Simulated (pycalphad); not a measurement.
# Phase fractions of Ti-28.8Fe (at.%)

Source of the numbers: pycalphad with the COST 507 light-alloy database (1999); pressure 1 atm. These are 1990s assessments: newer ones move some temperatures and phases. Phase fractions are per mole of atoms. Diffusion is slow at the low end, where real alloys seldom reach equilibrium.

```csv
T (K),LIQUID,BCC_A2,FETI,HCP_A3
1350,1.000,-,-,-
1270,-,0.730,0.270,-
1190,-,0.689,0.311,-
1110,-,0.653,0.347,-
1030,-,0.621,0.379,-
950,-,0.593,0.407,-
870,-,(withheld),(withheld),-
790,-,-,0.576,0.424
710,-,-,0.576,0.424
630,-,-,0.576,0.424
550,-,-,0.576,0.424
```

What belongs in the gaps?


- 870, BCC_A2: 0.568
- 870, FETI: 0.432

Database names, with the compositions (at.%) that they take in these runs: FETI: Ti 50 Fe 50. BCC_A2 is bcc; HCP_A3 is hcp.
